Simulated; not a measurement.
# Bethe-Salpeter calculation for KSrYWO6 (F-43m)

How strongly are electron and hole bound in KSrYWO6 (F-43m), and what does that do to ε₂?

Calculated with an electronic-structure code; G0W0 and the Bethe-Salpeter equation on PBE, plane waves, PAW.

## Step 1: The structure

It takes space group F-43m (No. 216, cubic). The conventional cell has a = 8.387 Å, b = 8.387 Å, c = 8.387 Å, α = 90.00°, β = 90.00°, γ = 90.00°. Nearest to K lie 12 O at 2.97 Å. Sr has 12 O at 2.97 Å nearest. Y has 6 O at 2.24 Å nearest. Nearest to W lie 6 O at 1.95 Å. Nearest to O lie 1 W at 1.95 Å and 1 Y at 2.24 Å and 2 K at 2.97 Å and 2 Sr at 2.97 Å. Farther neighbours and most contacts between anions are not listed.

The cell and positions are those that the Materials Project relaxed with its own functionals (PBE, PBE+U or r2SCAN), kept fixed. Spin-orbit coupling is left out unless a step names it.

## Step 2: G0W0 for the gap opening

G0W0 replaces the xc potential by the self-energy, built once from these orbitals. Only a window of levels is corrected, while the sums run over the empty bands that the input names. This step takes PAW set soft_1 files.

This step: G0W0 on PBE, plane waves, PAW; PAW set soft_1.

Contents of input.yaml:

```yaml
crystal:
  lattice:
    - [0.0, 4.19349146, 4.19349146]
    - [4.19349146, 0.0, 4.19349146]
    - [4.19349146, 4.19349146, 0.0]
  atoms:
    - { symbol: K, position: [0.25, 0.25, 0.25] }
    - { symbol: Sr, position: [0.75, 0.75, 0.75] }
    - { symbol: "Y", position: [0.5, 0.5, 0.5] }
    - { symbol: W, position: [0.0, 0.0, 0.0] }
    - { symbol: O, position: [0.76724227, 0.23275773, 0.23275773] }
    - { symbol: O, position: [0.23275773, 0.76724227, 0.76724227] }
    - { symbol: O, position: [0.76724227, 0.76724227, 0.23275773] }
    - { symbol: O, position: [0.23275773, 0.23275773, 0.76724227] }
    - { symbol: O, position: [0.23275773, 0.76724227, 0.23275773] }
    - { symbol: O, position: [0.76724227, 0.23275773, 0.76724227] }
kpoints:
  mp_grid: { grid: [4, 4, 4] }
hamiltonian:
  xc: pbe
  pseudopotentials: { kind: paw, paw: { folder: soft_1 } }
scf:
  occupations: { method: fixed }
gw:
  n_empty_bands: 808
  ecut_chi: 180.0
  qp_bands: [v3, c3]
  qp_kpoints: band_edges
  screening: { model: contour_deformation }
```

Command:

```sh
> dft run input.yaml --threads 2 --pin off --max-ram 92160MiB --backend cuda --events-out ev --progress --plain --runs-dir out --devices 1 --max-vram 13GiB
```

Numbers of over 12 decimals in the logs are rounded to 6 here.

What it wrote:

```text
GPUs: using 1 of 1 available (devices: 1).
Engine: dft, x86_64-unknown-linux-gnu
Pseudopotentials: kind: paw
Pseudopotential: K, paw, valence charge 9, recommended cutoff 420 eV (normal), soft_1/K.paw
Pseudopotential: Sr, paw, valence charge 10, recommended cutoff 420 eV (normal), soft_1/Sr.paw
Pseudopotential: Y, paw, valence charge 11, recommended cutoff 420 eV (normal), soft_1/Y.paw
Pseudopotential: W, paw, valence charge 14, recommended cutoff 420 eV (normal), soft_1/W.paw
Pseudopotential: O, paw, valence charge 6, recommended cutoff 420 eV (normal), soft_1/O.paw
Functional definition: PBE
  parameter kappa = 0.804
  parameter beta = 0.066725
  exchange = pbe_x(kappa = kappa, mu = beta*pi^2/3)
  correlation = pbe_c(beta = beta)
device memory: the entry about to start is reckoned to put 1.9 GiB on a device that reports 57.8 GiB free (of which the cap on the GPU budget leaves the run 13.0 GiB)
GPU FFT provider: cuFFT
GPU libraries: cuBLAS 13.8.2, cuFFT 12.4.0, cuSOLVER 12.3.4
Crystal: 10 atoms, lattice volume = 147.488 Å³
Basis set: ecut = 420 eV, 2891 PW (Γ)
Bands: 50, of which v1, the nominal top of the filled ones, is band 40 counted from 1 (39 counted from 0)
Symmetry: 24 space group operations
Space group: F-43m (ITA 216), of the structure as read, at distance tolerance 5.3e-5 Å
k-points: 8 of 64 (time reversal used)
Non-local potential: K, projectors of the file, l = 0: 3, l = 1: 2, l = 2: 2
Non-local potential: Sr, projectors of the file, l = 0: 3, l = 1: 2, l = 2: 2
Non-local potential: Y, projectors of the file, l = 0: 3, l = 1: 2, l = 2: 2, l = 3: 1
[...]
k-point 7: bands = [... 36 lower, 6.7625, 6.7702, 7.3024, 7.4408, 11.0526, 11.0623, 11.6453, 14.1601, ... 6 higher]
--- G₀W₀: contour deformation, 7 samples at zero and on the imaginary axis and 2 off it, 64 q-points, 808 empty bands' worth ---
  eigenvalues of the whole cell's RPA ε∞ on this k-mesh (on a slab, of 1 + 4πα/V) = 4.3650, 4.3650, 4.3650; static W/v taken at q = 0 is 0.229095
  bands read: the sum over 848 bands ends inside a degenerate multiplet in 1 slot, whose members it reads at an even weight; the widest, k=2: bands 848 to 849 (counted from 1) at 1/2 each
  gw.qp_kpoints: band_edges: 8 of 8 stored k-points solved, in 1 pass; an edge of the gap read off the rows below is read off those points alone
    ik  band        ε_KS         Σx   Σc(E_QP)       V_xc       Z   E_QP_lin       E_QP  E_QP is
     0    38      7.7912   -25.7449     4.4416   -20.6399  0.7207     7.1190     7.1277  root
     0    39      7.7912   -25.7449     4.4416   -20.6399  0.7207     7.1190     7.1277  root
     0    40      7.7912   -25.7449     4.4416   -20.6399  0.7207     7.1190     7.1277  root
     0    41     10.2937   -13.3839    -4.2772   -18.3391  0.7862    10.9774    10.9718  root
     0    42     10.2937   -13.3839    -4.2772   -18.3391  0.7862    10.9774    10.9718  root
     0    43     10.2937   -13.3839    -4.2772   -18.3391  0.7862    10.9774    10.9718  root
     1    38      7.5543   -25.3081     4.4492   -20.1646  0.7196     6.8499     6.8601  root
     1    39      7.5543   -25.3081     4.4492   -20.1646  0.7196     6.8499     6.8601  root
[...]
7    40      7.4408   -25.1451     4.5058   -19.9304  0.7171     6.7207     6.7319  root
     7    41     11.0526   -15.1844    -4.4392   -20.3911  0.7663    11.8290    11.8200  root
     7    42     11.0623   -15.3558    -4.3587   -20.4807  0.7651    11.8373    11.8285  root
     7    43     11.6453   -16.8051    -4.5437   -22.2132  0.7468    12.5238    12.5097  root
[key lines of the parts left out:]
SCF converged after 9 iterations
Free energy (F): -22733.558550 eV
Fermi energy:    7.791168 eV
```

Wall time 58 s (1 × NVIDIA H100 80GB HBM3 (shared by 6 runs) with 2 threads of AMD EPYC 7R13 (Zen 3), shared host); peak memory 2.6 GiB.

This step gave:

```yaml
bands_summed: 848
rpa_eps_infinity_on_this_mesh_eigenvalues: 4.365, 4.365, 4.365
plane_waves_in_the_screening_matrix: 869
q_points_in_the_mesh: 64
g0w0_gap_on_the_mesh: 3.796 eV
k_of_the_valence_top: 0, 0, 0
k_of_the_conduction_bottom: 0, -0.5, -0.5
starting_gap_on_the_mesh: 2.462 eV
z_at_the_valence_top: 0.7207
z_at_the_conduction_bottom: 0.7870
least_direct_g0w0_gap_on_the_computed_points: 3.836 eV
```

The gap on the mesh goes from 2.46 eV to 3.80 eV, a correction of +1.33 eV. Between the two edge states, bare exchange in place of the xc potential would open the gap by 10.21 eV, and correlation takes back 8.87 eV.

The least gap on the mesh changes by +1.334 eV and the levels at the start's least direct gap part by 1.339 eV; the latter is taken as a rigid shift (scissors) of the empty bands in the next step.

## Step 3: Excitons and spectrum

Light makes an electron and a hole together. The Bethe-Salpeter equation adds their screened attraction and their exchange, in a window of bands around the gap. The screening is rebuilt for this mesh, statically, with 239 empty bands and 150 eV, which need not match the G0W0 run that gave the shift.

This step: Bethe-Salpeter equation with static RPA screening on PBE, plane waves, PAW; PAW set soft_1.

input.yaml: that of step 2 with these lines changed.

```diff
@@ -24,6 +24,14 @@
 gw:
-  n_empty_bands: 808
-  ecut_chi: 180.0
-  qp_bands: [v3, c3]
-  qp_kpoints: band_edges
-  screening: { model: contour_deformation }
+  n_empty_bands: 239
+  ecut_chi: 150
+  qp_bands: [v1, c1]
+  qp_kpoints: []
+  bse:
+    transition_bands: [v18, c7]
+    qp_source: scissors
+    spin: both
+    broadening: 0.15
+    e_max: 10
+    de: 0.1
+    n_excitons: 12
+    scissors: 1.339
```

What it wrote:

```text
GPUs: using 1 of 1 available (devices: 1).
[...]
GPU FFT provider: cuFFT
GPU libraries: cuBLAS 13.8.2, cuFFT 12.4.0, cuSOLVER 12.3.4
Crystal: 10 atoms, lattice volume = 147.488 Å³
Basis set: ecut = 420 eV, 2891 PW (Γ)
Bands: 50, of which v1, the nominal top of the filled ones, is band 40 counted from 1 (39 counted from 0)
[... 1 set-up line left out ...]
[...]
k-points: 8 of 64 (time reversal used)
[...]
GPU buffer pool allocated for 64000 grid points (all kernels)
[...]
SCF iter   1: F=—  HF=-22740.218247 eV  |F-HF|=—  |Δ(HF+E_count)|=         —  Δρ=8.20e-2  dr2=2.65e1  ethr=3.10e-3  ⟨swp⟩=5.9  Hψ=1638  notcnv=0  defer=48
[...]
SCF iter   9: F=-22733.558550 eV  HF=-22733.558550 eV  |F-HF|=2.95e-8  |Δ(HF+E_count)|=   1.62e-6  Δρ=5.66e-6  dr2=5.69e-8  ethr=1.25e-10  ⟨swp⟩=13.1  Hψ=2415  notcnv=0
SCF 1 converged in 9 iterations: F = -22733.558550 eV  dr2 = 5.69e-8
[...]
NSCF: frozen V_eff on 8 k-points
[...]
G₀W₀ screening: q 1/8
[... further progress lines ...]
BSE kernel: spin channel 1/2
BSE solve: spin channel 1/2
BSE kernel: spin channel 2/2
BSE solve: spin channel 2/2
[...]
SCF converged after 9 iterations
Free energy (F): -22733.558550 eV
[...]
Internal energy: -22733.558550 eV  (E = F + TS)
E sigma→0 (E₀):  -22733.558550 eV
Fermi energy:    7.791168 eV
[...]
--- Band table (eV; the first three rows and the last of 8) ---
  k-point 0: bands = [... 36 lower, 7.2309, 7.7912, 7.7912, 7.7912, 10.2937, 10.2937, 10.2937, 12.6364, ... 6 higher]
  k-point 1: bands = [... 36 lower, 6.9439, 7.5543, 7.5543, 7.6666, 10.6665, 10.7755, 10.7755, 13.3727, ... 6 higher]
  k-point 2: bands = [... 36 lower, 7.0578, 7.2867, 7.2867, 7.4907, 11.0607, 11.2231, 11.2231, 13.7440, ... 6 higher]
  k-point 7: bands = [... 36 lower, 6.7625, 6.7702, 7.3024, 7.4408, 11.0526, 11.0623, 11.6453, 14.1601, ... 6 higher]
--- G₀W₀: static screening alone, 64 q-points, 239 empty bands' worth ---
[...]
no quasiparticle row is asked (gw.qp_kpoints: []): no self-energy is formed
--- BSE, the full Hamiltonian: transition bands 23..47 (1-based), QP source scissors Δ = 1.3390 eV, η = 0.1500 eV ---
  direct gap over the transition bands E_g = 3.8367 eV
  independent-particle ε₂ (isotropic): the first peak in photon energy that reaches 0.5 of the largest value on the photon grid stands at 5.2000 eV
  singlet: D = 8100 transitions (at most N_k N_v N_c = 64·18·9), matrices of 43.78 MB by symmetry, their asymmetry as assembled 8.81e-13
    solver: dense (8100 poles)
    ε₂ (isotropic): the first peak in photon energy that reaches 0.5 of the largest value on the photon grid stands at 3.8000 eV
    lowest excitons Ω (binding E_g − Ω): Ω1 = 2.9856 eV (0.8510 eV) Ω2 = 3.1996 eV (0.6371 eV) Ω3 = 3.1996 eV (0.6371 eV)
  triplet (exchange-off; dark — its exciton energies are the physical product): D = 8100 transitions (at most N_k N_v N_c = 64·18·9), matrices of 43.78 MB by symmetry, their asymmetry as assembled 8.89e-13
    solver: dense (8100 poles)
[...]
```

It took 21 s on 1 × NVIDIA H100 80GB HBM3 (shared by 6 runs) with 2 threads; peak memory 2.1 GiB.

bse_excitons.tsv:

```text
# bse excitons: channel = singlet, n_excitons = 12 (ranked ascending in energy_ev)
# transition_bands = [23, 47] (1-based inclusive; [v18, c7]), kernel dimension D = 8100 (at most N_k N_v N_c = 64 x 18 x 9), memory of the matrices that symmetry leaves = 43777152 bytes
# qp_source = scissors, shift_ev = 1.339000
# broadening_ev = 0.150000
# hamiltonian = full (excitation and de-excitation coupled)
# exchange_cutoff = 680.400 eV
# solver = dense
# direct_gap_ev = 3.836659
# matrix_asymmetry = 8.809736e-13
# rank	energy_ev	weight_ang2	binding_ev
1	2.985613	0.000000e0	0.851046
2	3.199604	0.000000e0	0.637055
3	3.199604	0.000000e0	0.637055
4	3.199604	0.000000e0	0.637055
5	3.239216	2.798008e-2	0.597443
6	3.239216	2.798008e-2	0.597443
7	3.239216	2.798008e-2	0.597443
8	3.260830	0.000000e0	0.575829
9	3.260830	0.000000e0	0.575829
10	3.454922	0.000000e0	0.381737
11	3.454922	0.000000e0	0.381737
12	3.454922	0.000000e0	0.381737
```

This step gave:

```yaml
rpa_eps_infinity_on_this_mesh_eigenvalues: 4.368, 4.368, 4.368
lowest_singlet_exciton: 2.986 eV
binding_of_the_lowest_state_below_the_direct_gap: 0.8510 eV
direct_gap_of_the_transition_levels: 3.837 eV
transitions_in_the_window: 8100
lowest_triplet_exciton: 2.773 eV
triplet_binding: 1.064 eV
```

The binding is 1.9 times the screened Coulomb term of one mesh cell (0.44 eV), so it is not shown settled.

The lowest singlet stands at 2.986 eV, 0.851 eV under the least direct gap on its mesh.

The ε₂ has structure finer than the step of the table below, so its rows give means over 0.5 eV, whole bins alone (the curve runs from 0 to 10 eV). Peaks (eV: height): BSE xx=yy=zz 3.80: 3.67, 4.60: 4.52, 5.40: 4.65, 7.10: 2.95; no interaction, no local fields xx=yy=zz 5.20: 7.26, 5.90: 5.84, 8.20: 3.39.

Lorentzian half-width 0.15 eV; transition window only. Limits: finite bands, cutoff and mesh; no spin-orbit coupling; exciton not shown settled in the k mesh. The ε₂ by photon energy; means over each step:

```tsv
photon energy (eV)	BSE xx=yy=zz	no interaction, no local fields xx=yy=zz
0.5	0.0114	0.00800
1.0	0.0247	0.0169
1.5	0.0424	0.0277
2.0	0.0700	0.0423
2.5	0.123	0.0643
3.0	0.277	0.103
3.5	1.41	0.188
4.0	3.23	0.557
4.5	4.24	2.19
5.0	3.42	4.69
5.5	3.95	5.44
6.0	3.03	5.14
6.5	2.22	2.45
7.0	2.59	1.44
7.5	2.10	1.91
8.0	1.67	3.05
8.5	1.24	2.79
9.0	0.643	2.27
9.5	0.352	1.11
```

Lorentzian half-width 0.15 eV; transition window only. Table of ε₁ by photon energy:

```tsv
photon energy (eV)	BSE xx=yy=zz	no interaction, no local fields xx=yy=zz
0.0	2.87	2.82
0.5	2.89	2.83
1.0	2.95	2.87
1.5	3.06	2.94
2.0	3.24	3.06
2.5	3.54	3.23
3.0	4.10	3.49
3.5	5.46	3.94
4.0	4.23	4.82
4.5	3.13	5.10
5.0	1.72	6.45
5.5	0.532	2.93
6.0	-0.0936	-0.245
6.5	-0.0597	-0.358
7.0	0.653	0.0564
7.5	-0.200	1.67
8.0	-0.567	0.812
8.5	-0.784	-0.474
9.0	-0.528	-1.26
9.5	-0.262	-1.05
10.0	0.0723	-0.749
```

## Step 4: Summary of results

- direct gap of the transition levels: 3.837 eV
- lowest singlet exciton: 2.986 eV (not shown settled in the k mesh)
- binding of the lowest state below the direct gap: 0.851 eV (not shown settled in the k mesh)
- lowest triplet exciton: 2.773 eV (not shown settled in the k mesh)
- BSE settings: 4×4×4 mesh, bands v18 to c7, scissors 1.339 eV, screening to 150 eV, broadening 0.15 eV
- known limits: not at the basis limit; no spin-orbit coupling

The lowest singlet lies at 2.986 eV, 0.851 eV below the direct gap of 3.837 eV; all 12 listed states are dark or nearly so. The lowest triplet lies 213 meV below the lowest singlet, which need not be its partner. Averaged over the axes and within the window, the tallest peak of ε₂ lies at 5.2 eV without the electron-hole interaction and at 5.4 eV with it (not always the same feature), and its height goes from 7.3 to 4.6; the share of the area under ε₂ that lies below the direct gap goes from 1 % (broadening alone) to 9 %. One cell of this mesh carries a screened Coulomb term of about 0.44 eV (Madelung constant of a cube times e² over ε∞ and the supercell's size), and the binding is 1.9 times that, so this mesh alone does not show it settled. A rigid shift treats all transitions alike. In the G0W0 table the openings from the upper filled bands to the empty bands at the same k run from +1.34 to +1.68 eV (median +1.48), where the shift is +1.34 eV, so peaks stand off by such differences. Screening is static and electronic alone, with no phonons, and the spectrum holds only transitions inside the band window. The many-body steps are scalar-relativistic: spin-orbit coupling is not in them.

[Paths, hosts, dates, memory and timing lines, banners, echoed tables and standing remarks are left out of the program output.]

[Logs are printed without paths, hosts, clocks, repeated set-up lines and the standing remarks that a program may print on its own settings, such as how far it seeks lower states.]

[Runs of the session that timed out or met a known fault of the program may be left out.]

[Cells called generated may have been cut or substituted from an entry of the Crystallography Open Database or the Materials Project.]

[Hosts, paths, dates, database ids (printed as entryN), source tags and the programs' standing remarks are cut or masked in the printed files.]
